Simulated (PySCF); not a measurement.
Gas-phase reaction: ZnCH3 + CH → Zn + C2H4

Energies from PySCF (xtb for GFN2), thermal terms from the rigid-rotor harmonic-oscillator model, ideal gas at 1 bar. † marks an energy on the PBE0/def2-TZVP geometry and frequencies; other levels use their own. Open shells (unrestricted): ZnCH3 (multiplicity 2), CH (multiplicity 2, electronic degeneracy 4); the rest are closed-shell singlets. GFN2 has no spin-polarisation term. Spin-orbit splitting is ignored; it lowers the true energy and changes the entropy of CH. B3LYP is the form with VWN-RPA correlation. Zn: all electrons, no relativistic terms. ZnCH3: computed as isolated molecules; such fragments, hydroxides, amides, oligomers or adducts are transient or little studied in the gas. The harmonic model lacks anharmonicity and excited electronic states, which grow with temperature; levels with a mode under 35 cm⁻¹ are left out. Warning, spin contamination: CH (B3LYP/def2-TZVP†, BLYP/def2-TZVP†, M06-2X/def2-TZVP†, PBE/def2-SVP, PBE0/def2-SVP†, r2SCAN/def2-TZVP†, LDA/def2-TZVP†).

```tsv
level	ΔE electronic, kJ	ΔH°(298 K), kJ	ΔS°(298 K), J/K	ΔG°(1400 K), kJ
B3LYP/def2-TZVP†	-649	-625	-57	-535
BLYP/def2-TZVP†	-654	-630	-57	-541
GFN2-xTB	-716	-692	-63	-594
M06-2X/def2-TZVP†	-642	-618	-57	-528
PBE/def2-SVP	-658	-635	-58	-545
PBE0/def2-SVP†	-645	-621	-57	-531
r2SCAN/def2-TZVP†	-625	-601	-57	-512
LDA/def2-TZVP†	-716	-692	-57	-603
```
ΔH° is lowest at GFN2-xTB and highest at r2SCAN/def2-TZVP†. No reference value is set beside these.
